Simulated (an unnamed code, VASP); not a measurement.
# C (Diamond) in two plane-wave programs

One calculation is typed for both programs; each brings its own data sets and cutoff. How far apart do they land?

Program: the unnamed code. Level of theory: plane waves, with VASP 6.6.1 beside it; relaxation of cell and atoms at PBE and zone-centre phonons at LDA. Results are calculated unless marked as measured.

### Step 1. Starting point

Symmetry: Fd-3m, No. 227, cubic system. The conventional cell has a = 3.567 Å, b = 3.567 Å, c = 3.567 Å, α = 90.00°, β = 90.00°, γ = 90.00°. C has 4 C at 1.54 Å nearest.

### Step 2. VASP: relaxation of cell and atoms, PBE

The relaxed volume is the usual yardstick between codes: its relative difference is about their pressure difference at one cell divided by the bulk modulus.

Lines of VASP's logs that name or quote its potential files are left out.

Input file INCAR:

```
SYSTEM = C
PREC = Accurate
ENCUT = 520
EDIFF = 1E-07
NELM = 100
ISMEAR = 0
SIGMA = 0.03
LREAL = .FALSE.
ALGO = Normal
GGA = PE
NBANDS = 10
LORBIT = 11
LWAVE = .FALSE.
LCHARG = .FALSE.
KPAR = 4
IBRION = 2
NSW = 50
ISIF = 3
EDIFFG = -0.002
```

Input file POSCAR:

```
C
1.0
    0.0000000000      1.7833700000      1.7833700000
    1.7833700000      0.0000000000      1.7833700000
    1.7833700000      1.7833700000      0.0000000000
C
2
Direct
    0.7500000000      0.7500000000      0.7500000000
    0.5000000000      0.5000000000      0.5000000000
```

Input file KPOINTS:

```
Automatic mesh
0
Gamma
14 14 14
0 0 0
```

Potentials, in the order of the species: C (PBE family, release 64).

The run is started by

```
mpirun -np 4 vasp_std
```

Numbers of over 12 decimals in the logs are rounded to 6 here.

What it wrote:

```text
[banner, memory and clock lines left out]
running    4 mpi-ranks, on    1 nodes
 distrk:  each k-point on    1 cores,    4 groups
 distr:  one band on    1 cores,    1 groups

 POSCAR found type information on POSCAR C
 POSCAR found :  1 types and       2 ions
 LDA part: xc-table for (Slater+PW92), standard interpolation
 POSCAR, INCAR and KPOINTS ok, starting setup
 FFT: planning ... GRIDC
 FFT: planning ... GRID_SOFT
 FFT: planning ... GRID
 WAVECAR not read
 entering main loop
       N       E                     dE             d eps       ncg     rms          rms(c)
DAV:   1    -0.515989817298E+00   -0.51599E+00   -0.48207E+03  2218   0.764E+02
DAV:   2    -0.184997264155E+02   -0.17984E+02   -0.17336E+02  2934   0.125E+02
DAV:   3    -0.188234494570E+02   -0.32372E+00   -0.32296E+00  2442   0.131E+01
DAV:   4    -0.188241138643E+02   -0.66441E-03   -0.66437E-03  2308   0.681E-01
DAV:   5    -0.188241146777E+02   -0.81340E-06   -0.81340E-06  2358   0.234E-02    0.556E+00
DAV:   6    -0.183447838764E+02    0.47933E+00   -0.26731E-01  2178   0.388E+00    0.332E+00
DAV:   7    -0.181834645326E+02    0.16132E+00   -0.32289E-01  2262   0.432E+00    0.760E-01
DAV:   8    -0.181852141486E+02   -0.17496E-02   -0.77948E-03  2164   0.710E-01    0.434E-02
DAV:   9    -0.181852491235E+02   -0.34975E-04   -0.65817E-05  2560   0.692E-02    0.239E-02
DAV:  10    -0.181852690390E+02   -0.19916E-04   -0.15682E-05  2172   0.381E-02    0.510E-03
DAV:  11    -0.181852690839E+02   -0.44815E-07   -0.20606E-07  2650   0.445E-03
   1 F= -.18185269E+02 E0= -.18185269E+02  d E =-.181853E+02
 curvature:   0.00 expect dE= 0.000E+00 dE for cont linesearch  0.000E+00
 trial: gam= 0.00000 g(F)=  0.302E-46 g(S)=  0.219E-02 ort = 0.000E+00 (trialstep = 0.100E+01)
 search vector abs. value=  0.219E-02
 bond charge predicted
       N       E                     dE             d eps       ncg     rms          rms(c)
DAV:   1    -0.181857203861E+02   -0.45135E-03   -0.43289E-02  2230   0.182E+00    0.188E-01
DAV:   2    -0.181852287420E+02    0.49164E-03   -0.51021E-04  2238   0.192E-01    0.105E-01
DAV:   3    -0.181850176576E+02    0.21108E-03   -0.33019E-04  2208   0.133E-01    0.151E-02
DAV:   4    -0.181850171798E+02    0.47780E-06   -0.42577E-06  2228   0.195E-02    0.124E-02
DAV:   5    -0.181850159574E+02    0.12224E-05   -0.23637E-07  2202   0.528E-03    0.113E-03
DAV:   6    -0.181850158272E+02    0.13015E-06   -0.68808E-09  1074   0.947E-04    0.717E-04
DAV:   7    -0.181850158136E+02    0.13628E-07   -0.59373E-10  1050   0.232E-04
   2 F= -.18185016E+02 E0= -.18185016E+02  d E =0.253270E-03
 trial-energy change:    0.000253  1 .order    0.000240   -0.002188    0.002668
 step:   0.4465(harm=  0.4505)  dis= 0.00000  next Energy=   -18.185756 (dE=-0.487E-03)
 bond charge predicted
       N       E                     dE             d eps       ncg     rms          rms(c)
DAV:   1    -0.181859658893E+02   -0.95006E-03   -0.13317E-02  2240   0.101E+00    0.104E-01
DAV:   2    -0.181858164080E+02    0.14948E-03   -0.15775E-04  2238   0.107E-01    0.584E-02
DAV:   3    -0.181857547917E+02    0.61616E-04   -0.10137E-04  2212   0.736E-02    0.846E-03
DAV:   4    -0.181857548712E+02   -0.79445E-07   -0.12880E-06  2222   0.107E-02    0.697E-03
DAV:   5    -0.181857549545E+02   -0.83333E-07   -0.71107E-08  1510   0.293E-03
   3 F= -.18185755E+02 E0= -.18185755E+02  d E =-.485871E-03
 curvature:  -0.23 expect dE=-0.129E-08 dE for cont linesearch -0.129E-08
 trial: gam=-0.00161 g(F)=  0.510E-48 g(S)=  0.571E-08 ort = 0.353E-05 (trialstep = 0.889E+00)
 search vector abs. value=  0.100E-09
 reached required accuracy - stopping structural energy minimisation
```

From OUTCAR (step 2):

```text
ion  position               nearest neighbor table
   1  0.750  0.750  0.750-   2 1.54   2 1.54   2 1.54   2 1.54
   2  0.500  0.500  0.500-   1 1.54   1 1.54   1 1.54   1 1.54

  LATTYP: Found a face centered cubic cell.
 ALAT       =     3.5667400000

 Subroutine GETGRP returns: Found 48 space group operations
 (whereof 24 operations were pure point group operations)

The static configuration has the point symmetry T_d .
 The point group associated with its full space group is O_h .

 Found    104 irreducible k-points:

   k-points           NKPTS =    104   k-points in BZ     NKDIM =    104   number of bands    NBANDS=     10

   dimension x,y,z NGX =    20 NGY =   20 NGZ =   20
   dimension x,y,z NGXF=    40 NGYF=   40 NGZF=   40

   ENCUT  =  520.0 eV  38.22 Ry    6.18 a.u.   4.69  4.69  4.69*2*pi/ulx,y,z

   NELECT =       8.0000    total number of electrons

 k-points in reciprocal lattice and weights: Automatic mesh
   0.00000000  0.00000000  0.00000000       0.000
   0.07142857  0.00000000  0.00000000       0.003
   0.14285714  0.00000000  0.00000000       0.003
   0.21428571  0.00000000  0.00000000       0.003
   0.28571429  0.00000000  0.00000000       0.003
   0.35714286  0.00000000  0.00000000       0.003
   0.42857143  0.00000000  0.00000000       0.003
   0.50000000  0.00000000  0.00000000       0.001
   0.07142857  0.07142857  0.00000000       0.002
[...]
-0.28571429  0.42857143  0.21428571       0.009
  -0.28571429  0.50000000  0.21428571       0.004

 average (electrostatic) potential at core
       1 -45.4633       2 -45.4633

 E-fermi :   9.9134

 k-point     1 :       0.0000    0.0000    0.0000
  band No.  band energies     occupation
      1     -11.7530      2.00000
      2       9.6491      2.00000
      3       9.6491      2.00000
      4       9.6491      2.00000
      5      15.2235      0.00000
      6      15.2235      0.00000
      7      15.2235      0.00000
      8      22.8527      0.00000
      9      28.8715      0.00000
    ...

 k-point     2 :       0.0714    0.0000    0.0000
  band No.  band energies     occupation
      1     -11.6121      2.00000
      2       8.7198      2.00000
      3       9.4075      2.00000
      4       9.4075      2.00000
      5      15.5396      0.00000
      6      15.5396      0.00000
      7      15.7750      0.00000
      8      22.9773      0.00000
      9      29.1114      0.00000
    ...

 k-point     3 :       0.1429    0.0000    0.0000
  band No.  band energies     occupation
      1     -11.1909      2.00000
      2       6.6844      2.00000
      3       8.8450      2.00000
      4       8.8450      2.00000
      5      16.2815      0.00000
      6      16.2815      0.00000
      7      16.7252      0.00000
      8      23.3421      0.00000
      9      29.6709      0.00000
    ...

  Total        0.0002809      0.0002809      0.0002809     -0.0000000      0.0000000     -0.0000000
  in kB        0.0394540      0.0394540      0.0394540     -0.0000000      0.0000000     -0.0000000
  external PRESSURE =       0.0394540 kB  Pullay stress =       0.0000000 kB

  energy-cutoff  :      520.00
  volume of cell :       11.41
      direct lattice vectors                 reciprocal lattice vectors
    -0.000000000  1.786709836  1.786709836    -0.279843985  0.279843985  0.279843985
     1.786709836  0.000000000  1.786709836     0.279843985 -0.279843985  0.279843985
     1.786709836  1.786709836  0.000000000     0.279843985  0.279843985 -0.279843985

 POSITION                                       TOTAL-FORCE (eV/Angst)
 -----------------------------------------------------------------------------------
      2.68006      2.68006      2.68006        -0.000000      0.000000      0.000000
      1.78671      1.78671      1.78671         0.000000     -0.000000     -0.000000
 -----------------------------------------------------------------------------------
    total drift:                                0.000000     -0.000000      0.000000

  FREE ENERGIE OF THE ION-ELECTRON SYSTEM (eV)
  ---------------------------------------------------
  free  energy   TOTEN  =       -18.1857549545 eV

  energy  without entropy=      -18.1857549545  energy(sigma->0) =      -18.18575495

 reached required accuracy - stopping structural energy minimisation

 total charge
# of ion       s       p       d       tot
------------------------------------------
    1        0.828   1.742   0.000   2.570
    2        0.828   1.742   0.000   2.570
--------------------------------------------------
tot          1.657   3.484   0.000   5.141

[... 3 further parts left out ...]
```

CONTCAR:

```
C
   1.00000000000000
    -0.0000000000000000    1.7867098356871458    1.7867098356871458
     1.7867098356871458    0.0000000000000000    1.7867098356871458
     1.7867098356871458    1.7867098356871458    0.0000000000000000
  C
     2
Direct
     0.7500000000000000    0.7500000000000000    0.7500000000000000
     0.5000000000000000    0.5000000000000000    0.5000000000000000
```

### Step 3. The unnamed code: relaxation of cell and atoms, PBE

The unnamed code runs on its default PAW (the set named soft_2) files.

The same cell, functional, mesh and smearing now go to the unnamed code, which takes its cutoff from its data sets.

Input file input.yaml:

```yaml
crystal:
  lattice:
    - [0.0, 1.78337, 1.78337]
    - [1.78337, 0.0, 1.78337]
    - [1.78337, 1.78337, 0.0]
  atoms:
    - { symbol: C, position: [0.75, 0.75, 0.75] }
    - { symbol: C, position: [0.5, 0.5, 0.5] }
hamiltonian:
  xc: pbe
  pseudopotentials: { kind: paw }
kpoints:
  mp_grid: { grid: [14, 14, 14] }
scf:
  occupations: { method: gaussian, width: 0.03 }
relax:
  f_tol: 0.01
  max_steps: 60
  cell: { stress_tol: 0.05 }
output:
  forces: true
  stress: true
```

The run is started by

```
dft run input.yaml --threads 4 --pin off --max-ram 9216MiB --backend cpu --events-out ev --progress --plain --runs-dir out
```

What it wrote:

```text
Engine: dft, aarch64-unknown-linux-gnu
Pseudopotentials: kind: paw
Pseudopotential: C, paw, valence charge 4, recommended cutoff 420 eV (normal), C.paw
Functional definition: PBE
  parameter kappa = 0.804
  parameter beta = 0.066725
  exchange = pbe_x(kappa = kappa, mu = beta*pi^2/3)
  correlation = pbe_c(beta = beta)
Crystal: 2 atoms, lattice volume = 11.344 Å³
Basis set: ecut = 420 eV, 229 PW (Γ), exchange–correlation on 36×36×36 points (8 copies of the dense FFT grid, shifted against one another)
Bands: 8, of which v1, the nominal top of the filled ones, is band 4 counted from 1 (3 counted from 0)
Symmetry: 48 space group operations
Space group: Fd-3m (ITA 227), of the structure as read, at distance tolerance 2.2e-5 Å
k-points: 104 of 2744
Non-local potential: C, projectors of the file, l = 0: 2, l = 1: 2, l = 2: 1
PAW form: soft (Blöchl's): semilocal exchange-correlation on the pseudo side does not see the compensation charge
PAW one-centre angular grid: C, 110 points (default); XC on 64 Gauss nodes
Initial density: superposition of atomic densities (neutral atoms: chi_scale 0, normalization atom), corrected by the library's trained network
Initial wavefunctions: pseudopotential atomic-orbital guess
Functional: x = pbe(κ = 0.804, μ = 0.219515), c = pbe(β = 0.066725)
SCF iter   1: F=—  HF=-501.615291 eV  |F-HF|=—  |Δ(HF+E_count)|=         —  Δρ=1.76e-3  dr2=9.14e-5  ethr=1.77e-3  ⟨swp⟩=4.8  Hψ=5401  notcnv=0
preconditioner: auto → none  [insulator: Δε(μ)=4.145 eV  Ē_g=19.631 eV  σ=0.030 eV  W_gap=1.00  n_scr=0 (ndim 8)  ℏωp=31.2 eV  f_vac=0.000  D(μ)=0.00/eV (n_scr^D=0)  ε∞_Penn≈3.5]
SCF iter   2: F=—  HF=-501.615412 eV  |F-HF|=—  |Δ(HF+E_count)|=   1.21e-4  Δρ=9.04e-4  dr2=2.50e-5  ethr=1.14e-6  ⟨swp⟩=2.0  Hψ=2038  notcnv=0
SCF iter   3: F=—  HF=-501.615464 eV  |F-HF|=—  |Δ(HF+E_count)|=   5.24e-5  Δρ=1.36e-4  dr2=1.34e-6  ethr=3.13e-7  ⟨swp⟩=2.1  Hψ=1230  notcnv=0
SCF iter   4: F=—  HF=-501.615464 eV  |F-HF|=—  |Δ(HF+E_count)|=   4.45e-7  Δρ=6.19e-5  dr2=2.43e-7  ethr=1.68e-8  ⟨swp⟩=1.1  Hψ=860  notcnv=0
iter 5 did not close the SCF: its close was put off for the readings that it lacked (scf_convergence_deferred on its scf_iter line)
SCF iter   5: F=-501.615463 eV  HF=-501.615463 eV  |F-HF|=1.03e-10  |Δ(HF+E_count)|=   2.66e-8  Δρ=4.71e-6  dr2=1.07e-9  ethr=3.04e-9  ⟨swp⟩=2.5  Hψ=1239  notcnv=0
SCF iter   6: F=-501.615463 eV  HF=-501.615463 eV  |F-HF|=7.96e-12  |Δ(HF+E_count)|=  1.05e-10  Δρ=5.33e-7  dr2=9.71e-12  ethr=1.34e-11  ⟨swp⟩=1.2  Hψ=2510  notcnv=0
SCF 1 converged in 6 iterations: F = -501.615463 eV  dr2 = 9.71e-12
  greatest PAW one-centre occupation: 0.644 electrons in one spin orbital (limit 2), on the C atom at site 1 (counted from 0), in its partial waves of l = 0
relax step   1: F+E_penalty+E_count = -501.61546349 eV  Δ(F+E_penalty+E_count) = +0.000e0 eV  max|allowed force component| = 2.776e-17 eV/Å  Δτ_max = 0.0000 Å  P = +1.775 GPa  Ω = 11.344 Å³  (6 SCF iters, dr2 threshold 1.00e-7 eV, accepted)
[...]
relax step   2: F+E_penalty+E_count = -501.61549564 eV  Δ(F+E_penalty+E_count) = -3.215e-5 eV  max|allowed force component| = 8.327e-17 eV/Å  Δτ_max = 0.0000 Å  P = +0.684 GPa  Ω = 11.371 Å³  energy of the carried Pulay correction = -1.800e-4 eV  (6 SCF iters, dr2 threshold 2.00e-7 eV, accepted)
[...]
relax step   3: F+E_penalty+E_count = -501.61541996 eV  Δ(F+E_penalty+E_count) = +7.568e-5 eV  max|allowed force component| = 2.475e-16 eV/Å  Δτ_max = 0.0000 Å  P = +0.003 GPa  Ω = 11.389 Å³  energy of the carried Pulay correction = -2.929e-4 eV  (6 SCF iters, dr2 threshold 2.00e-7 eV, accepted)
[...]
relax step   4: F+E_penalty+E_count = -501.61579222 eV  Δ(F+E_penalty+E_count) = -3.723e-4 eV  max|allowed force component| = 2.128e-16 eV/Å  Δτ_max = 0.0000 Å  P = +0.049 GPa  Ω = 11.389 Å³  stress off target by 4.93e-2 GPa  SCF on the basis re-selected at this cell (its energy is not comparable with the rows above)  (8 SCF iters)
basis re-selected at this cell: Δ(F+E_penalty+E_count) = -3.723e-4 eV, ΔP = +0.046 GPa vs the last step (what re-selecting the basis moved, of the pressure what is left beyond the Pulay correction that the steps carried, after the strain that the cell walked since its last selection, with what the two solves' SCF thresholds leave and, on support functions, any second-order correction that the steps lacked; it is no m [...]
SCF converged after 8 iterations
Free energy (F): -501.615792 eV
Harris-Foulkes:  -501.615792 eV  (|F-HF|=0.00e0)
Internal energy: -501.615792 eV  (E = F + TS)
E sigma→0 (E₀):  -501.615792 eV
Fermi energy:    15.309081 eV
--- Per-component energies (eV) ---
  E_band       = 34.330118
  E_kinetic    = 184.262396
  E_local      = -122.689362  (includes V_loc(G=0)·N_el)
  E_nonlocal   = 53.269340
  E_hartree    = 26.823913
  E_xc         = -97.360343
  E_vxc        = -120.863721  (∫ρ·V_xc dr)
  E_paw        = -198.419815  (= ΣΔE_a)
  E_vpaw       = -13.296380  (= ΣTr[D̂ρ^β])
  E_aug_tail   = 0.000018  (compensation charges beyond the density's cutoff)
  E_ewald      = -347.501940
  E_smearing   = -0.000000  (= −TS)
  E_closure    = 0.000000  (closes the sum)
  Σ components = -501.615792   (vs F -501.615792, Δ=0.00e0)
--- Forces (eV/Å), atoms counted from 1 ---
  atom   1  C      0.00000000     0.00000000     0.00000000
  atom   2  C     -0.00000000    -0.00000000    -0.00000000
  max |Σ_I F_I| component: 2.78e-17 eV/Å
--- Stress (GPa, compression-positive) ---
        0.049313       0.000000       0.000000
       -0.000000       0.049313      -0.000000
        0.000000       0.000000       0.049313
  P = ⅓ Tr σ = 0.0493 GPa (0.493 kbar)
--- Relaxed structure (3 steps of the walk, 3 accepted, 1 SCFs on fresh bases) ---
  F+E_penalty+E_count = -501.61579222 eV   max|allowed force component| = 2.128e-16 eV/Å   (the final SCF, on the basis selected at the relaxed cell)
  cell:  # Å, volume = 11.3887 Å³
    - [0, 1.785728, 1.785728]
    - [1.785728, 0, 1.785728]
    - [1.785728, 1.785728, 0]
  atoms:
    - { symbol: C, position: [0.750000, 0.750000, 0.750000] }
    - { symbol: C, position: [0.5, 0.5, 0.5] }
```

Elapsed: 1 s, on 4 threads of Arm Neoverse V1, shared host; peak memory 0.23 GiB; 3.2 s of CPU time.

### Step 4. Comparison

Known differences besides the PAW data sets themselves: both relaxations stop at a tolerance, which leaves soft axes loose, and VASP keeps its plane-wave basis; the cutoff is 420 eV in the unnamed code and 520 eV in VASP; VASP leaves aspherical gradient terms in its spheres out (LASPH is not set), the unnamed code keeps them; the unnamed code adds a Pulay correction to the stress that steers its cell, VASP none. Total energies have different zeros and are not compared.

The two programs side by side:

```tsv
quantity	unnamed code	VASP	difference
volume (Å³)	11.39	11.41	-0.16 %
edge a after relaxation, in the typed setting (Å)	2.525	2.527	-0.06 %
```

The walks stopped with 0.05 GPa left in the unnamed code and 0.00 GPa in VASP; each walk ends within a tolerance, so the volume difference is uncertain by about these residues over the bulk modulus, most in soft cells.

[end of part 1 of 2]

[Lines on the potential files, build, host, timing and source positions are cut from VASP's logs without a mark.]

[Logs are printed without paths, hosts, clocks, repeated set-up lines and the standing remarks that a program may print on its own settings, such as how far it seeks lower states.]

[Hosts, paths, dates, database ids (printed as entryN), source tags and the programs' standing remarks are cut or masked in the printed files.]
